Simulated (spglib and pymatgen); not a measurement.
## Sm(ZnP)$_{3}$ in P6₃/mmc

Space group P6₃/mmc (No. 194); a = b = 4.001 Å, c = 19.924 Å, α = β = 90.00°, γ = 120.00°

```json
[
 {"atom": "Sm", "site": "2a", "symmetry": "-3m.", "x": "0.0000", "y": "0.0000", "z": "0.0000"},
 {"atom": "Zn", "site": "2d", "symmetry": "-6m2", "x": "0.6667", "y": "0.3333", "z": "0.2500"},
 {"atom": "Zn", "site": "4f", "symmetry": "3m.", "x": "0.3333", "y": "0.6667", "z": "0.1294"},
 {"atom": "P", "site": "2c", "symmetry": "-6m2", "x": "0.3333", "y": "0.6667", "z": "0.2500"},
 {"atom": "P", "site": "4f", "symmetry": "3m.", "x": "0.6667", "y": "0.3333", "z": "0.0868"}
]
```

Problem. List all atoms of the conventional cell.

Solution. 14 atoms, in fractional coordinates:

```
atom       x       y       z
----  ------  ------  ------
Sm    0.0000  0.0000  0.0000
Sm    0.0000  0.0000  0.5000
Zn    0.3333  0.6667  0.7500
Zn    0.6667  0.3333  0.2500
Zn    0.3333  0.6667  0.1294
Zn    0.3333  0.6667  0.3706
Zn    0.6667  0.3333  0.6294
Zn    0.6667  0.3333  0.8706
P     0.3333  0.6667  0.2500
P     0.6667  0.3333  0.7500
P     0.3333  0.6667  0.5868
P     0.3333  0.6667  0.9132
P     0.6667  0.3333  0.0868
P     0.6667  0.3333  0.4132
```

The structure is the DFT-relaxed one (GGA, GGA+U or r2SCAN) of Materials Project entry mp-15109. By spglib and pymatgen, symprec 0.01 Å.
